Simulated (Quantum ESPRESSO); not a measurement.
## Electric field gradients in Rb₂YTlCl₆

```
CELL_PARAMETERS angstrom
      0.00000     5.71835     5.71835
      5.71835     0.00000     5.71835
      5.71835     5.71835     0.00000
ATOMIC_POSITIONS crystal
  Rb 0.75000 0.75000 0.75000
  Rb 0.25000 0.25000 0.25000
  Y  0.00000 0.00000 0.00000
  Tl 0.50000 0.50000 0.50000
  Cl 0.76916 0.23084 0.23084
  Cl 0.23084 0.76916 0.76916
  Cl 0.23084 0.76916 0.23084
  Cl 0.76916 0.23084 0.76916
  Cl 0.23084 0.23084 0.76916
  Cl 0.76916 0.76916 0.23084
```
The geometry is a computed Materials Project entry, not a measured one. It is Rb2YTlCl6 in Fm-3m; whether this form has been observed was not checked. Stability against distortions was not tested. The run has no spin polarisation.

Convention: |Vzz| is the largest principal value, η_Q = (Vxx − Vyy)/Vzz, |C_Q| = |eQVzz/h|. Cores are frozen. Against all-electron runs on small test molecules, this scheme's |Vzz| missed by −3 to −9 % on Cl.

Quadrupole moments taken as inputs (sizes, barn, from the tables of PySCF and pymatgen): ⁸⁵Rb 0.276, ³⁵Cl 0.0817.

What do the calculations give at each independent site (field gradients by PBE PAW (JTH datasets; density from pw.x of a modified build of Quantum ESPRESSO, gradients reconstructed from it by a script), 25 Ha, k-mesh 4×4×4 through Γ)?


```
site                          site symmetry  Vzz (a.u.)   η_Q  ∣C_Q∣ (MHz)
----------------------------  -------------  ----------  ----  -----------
Rb (atoms 1, 2)                        -43m           0     –     0 (⁸⁵Rb)
Y (atom 3)                             m-3m           0     –            –
Tl (atom 4)                            m-3m           0     –            –
Cl (atoms 5, 6, 7, 8, 9, 10)            4mm       0.426  0.00  8.19 (³⁵Cl)
```
